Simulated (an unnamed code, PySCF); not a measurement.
Al(F) cation (AlF), SMILES [F][Al] (connectivity only; charge and spin as stated), charge +1, multiplicity 2. Atoms are numbered in the order given.

```xyz
2

Al     0.0000     0.0000    -0.6576
F      0.0000     0.0000     0.9509
```
Charge +1, spin multiplicity 2.

Coordinates come from a B3LYP-D3(BJ)/def2-TZVPD optimisation. The spin state was assumed, not searched.

Two levels are set side by side: PBE-D3(BJ)/def2-TZVPD (unnamed code) and B3LYP-D3(BJ)/def2-TZVPD (unnamed code). Each level has its own optimised geometry; the coordinates shown are those of the second. Frequencies come from the Hessian of PySCF at each geometry. Differences are taken from unrounded values.

```json
[
 {"quantity": "bond Al1–F2 (Å)", "B3LYP-D3(BJ)": "1.608"},
 {"quantity": "highest harmonic wavenumber (cm⁻¹)", "B3LYP-D3(BJ)": "919"},
 {"quantity": "mean harmonic wavenumber (cm⁻¹)", "B3LYP-D3(BJ)": "919"},
 {"quantity": "zero-point energy (kcal/mol)", "B3LYP-D3(BJ)": "1.31"}
]
```

**Question.** What does PBE-D3(BJ) give, and how far is it from B3LYP-D3(BJ)? (An estimate is asked for; the answer gives what the named calculation found.)

**Answer.** 
```csv
quantity,PBE-D3(BJ),PBE-D3(BJ) minus B3LYP-D3(BJ)
bond Al1–F2 (Å),1.623,0.014
highest harmonic wavenumber (cm⁻¹),884,-35
mean harmonic wavenumber (cm⁻¹),884,-35
zero-point energy (kcal/mol),1.26,-0.05
```
